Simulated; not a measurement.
```
SiRu
1.0
    0.00000     2.41803     2.41803
    2.41803     0.00000     2.41803
    2.41803     2.41803     0.00000
Si Ru
1 1
Cartesian
  0.00000   0.00000   0.00000
  2.41803   2.41803   2.41803
```

Determine the space group and list the independent atoms.

Cubic, point group m-3m, Pearson symbol cF8, rock salt structure; the primitive cell holds 2 atoms. Sites, in one of the equivalent choices of origin:

Space group Fm-3m (No. 225); a = b = c = 4.836 Å, α = β = γ = 90.00°

| atom | site | symmetry | x | y | z |
|---|---|---|---|---|---|
| Si | 4a | m-3m | 0.0000 | 0.0000 | 0.0000 |
| Ru | 4b | m-3m | 0.5000 | 0.5000 | 0.5000 |

Relaxed structure: PBEsol, not spin-polarised, no dispersion term. These elements were put into this structure type; it need not be a real phase. (spglib and pymatgen; tolerance 0.01 Å.)
